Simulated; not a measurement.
We look at the reaction energy. Reaction: V2O3 (C2/c) + VO2 (P2₁/c) → V3O5 (P2/c). The sign is products less reactants.

V3O5 (P2/c), 32 atoms in the cell; this is a cell whose start was taken from, or built on, an entry of a structure database, and that this text hasn't matched to a measured one; metallic (partly filled levels) with PBE; spin state with PBE: moments up on 8 and down on 4 atoms, net moment 4.7 μB a cell, k-point mesh 7×5×4 on the run's own vectors.
```
CELL_PARAMETERS angstrom
      0.00000    -4.93749     0.00000
     -7.11711     0.00000    -0.02196
      3.31780     0.00000    -9.23983
ATOMIC_POSITIONS crystal
  O  0.35547 0.21351 0.80550
  O  0.35547 0.78649 0.19450
  O  0.65289 0.28292 0.19252
  O  0.65289 0.71708 0.80748
  O  0.14450 0.78661 0.69456
  O  0.14450 0.21339 0.30544
  O  0.84719 0.71709 0.30750
  O  0.84719 0.28291 0.69250
  O  0.30919 0.00000 0.00000
  O  0.68245 0.50000 0.00000
  V  0.50385 0.16394 0.62825
  V  0.50385 0.83606 0.37175
  V  0.50119 0.34062 0.37864
  V  0.50119 0.65938 0.62136
  O  0.19107 0.00000 0.50000
  O  0.81754 0.50000 0.50000
  V  0.00032 0.24845 0.49893
  V  0.00032 0.75155 0.50107
  O  0.34119 0.39051 0.58360
  O  0.34119 0.60949 0.41640
  O  0.65580 0.10687 0.41575
  O  0.65580 0.89313 0.58425
  V  0.99608 0.83603 0.87183
  V  0.99608 0.16397 0.12817
  V  0.99869 0.65933 0.12144
  V  0.99869 0.34067 0.87856
  V  0.49973 0.24839 0.99896
  V  0.49973 0.75161 0.00104
  O  0.15876 0.60954 0.91644
  O  0.15876 0.39046 0.08356
  O  0.84421 0.89307 0.08426
  O  0.84421 0.10693 0.91574
```
Directions of the spins with PBE, in the order of the atoms (0 for none): 0 0 0 0 0 0 0 0 0 0 + + - - 0 0 + + 0 0 0 0 + + - - + + 0 0 0 0.

V2O3 (C2/c), 20 atoms in the cell; metallic (partly filled levels) with PBE; spin state with PBE: moments up on 4 and down on 4 atoms, net moment 0.0 μB a cell, k-point mesh 7×6×5 on the run's own vectors.
```yaml
crystal:
  lattice:
    - [0.00000, -4.89485, 0.00000]
    - [-5.57140, 0.00000, 0.08358]
    - [0.97386, 0.00000, -7.26119]
  atoms:
    - { symbol: V, position: [0.99485, 0.18697, 0.15842] }
    - { symbol: V, position: [0.99485, 0.81303, 0.34158] }
    - { symbol: V, position: [0.00515, 0.81303, 0.84158] }
    - { symbol: V, position: [0.00515, 0.18697, 0.65842] }
    - { symbol: V, position: [0.49485, 0.68697, 0.65842] }
    - { symbol: V, position: [0.49485, 0.31303, 0.84158] }
    - { symbol: V, position: [0.50515, 0.31303, 0.34158] }
    - { symbol: V, position: [0.50515, 0.68697, 0.15842] }
    - { symbol: O, position: [0.17434, 0.50000, 0.75000] }
    - { symbol: O, position: [0.82566, 0.50000, 0.25000] }
    - { symbol: O, position: [0.16032, 0.84634, 0.09212] }
    - { symbol: O, position: [0.66032, 0.65366, 0.90788] }
    - { symbol: O, position: [0.83968, 0.15366, 0.90788] }
    - { symbol: O, position: [0.33968, 0.34634, 0.09212] }
    - { symbol: O, position: [0.67434, 0.00000, 0.25000] }
    - { symbol: O, position: [0.32566, 0.00000, 0.75000] }
    - { symbol: O, position: [0.66032, 0.34634, 0.59212] }
    - { symbol: O, position: [0.16032, 0.15366, 0.40788] }
    - { symbol: O, position: [0.33968, 0.65366, 0.40788] }
    - { symbol: O, position: [0.83968, 0.84634, 0.59212] }
```
Directions of the spins with PBE, in the order of the atoms (0 for none): + + + + - - - - 0 0 0 0 0 0 0 0 0 0 0 0.

VO2 (P2₁/c), 12 atoms in the cell; metallic (partly filled levels) with PBE; spin state with PBE: parallel moments, net moment 4.0 μB a cell, k-point mesh 8×8×8 on the run's own vectors.
```yaml
crystal:
  lattice:
    - [0.00000, -4.58272, 0.00000]
    - [-5.38652, 0.00000, 0.04652]
    - [2.34881, 0.00000, -4.85799]
  atoms:
    - { symbol: V, position: [0.99313, 0.75262, 0.76735] }
    - { symbol: V, position: [0.49313, 0.24738, 0.73265] }
    - { symbol: V, position: [0.00687, 0.24738, 0.23265] }
    - { symbol: V, position: [0.50687, 0.75262, 0.26735] }
    - { symbol: O, position: [0.20234, 0.89824, 0.10266] }
    - { symbol: O, position: [0.70234, 0.10176, 0.39734] }
    - { symbol: O, position: [0.79766, 0.10176, 0.89734] }
    - { symbol: O, position: [0.29766, 0.89824, 0.60266] }
    - { symbol: O, position: [0.69703, 0.59934, 0.90242] }
    - { symbol: O, position: [0.19703, 0.40066, 0.59758] }
    - { symbol: O, position: [0.30297, 0.40066, 0.09758] }
    - { symbol: O, position: [0.80297, 0.59934, 0.40242] }
```

Plane-wave PAW calculations with the program, its default PAW set, cutoff 420 eV. The structures are at rest with PBE. Neutral cells; Fermi-Dirac smearing of at most 0.05 eV in the solids, energies taken to zero width. Larger cells are relaxed from a start prepared with the learned potential CHGNet, on a coarser mesh till forces fall under 0.03 eV/Å, which some starts already meet. A dispersion term (D3(BJ), or D4 for r2SCAN) was computed beside these levels and is taken off wherever the name lacks it. Space groups of crystals are read within 0.01 Å. Static lattices, no vibrational contributions. Cells are local rest points, mostly with their start's symmetry. The d electrons get no Hubbard U. Spin states are those reached from the starting moments, not proven ground states. Where moments are parallel, another order may lie lower.

Give the value at the level PBE.

0.10 eV, for V2O3 (C2/c) + VO2 (P2₁/c) → V3O5 (P2/c).
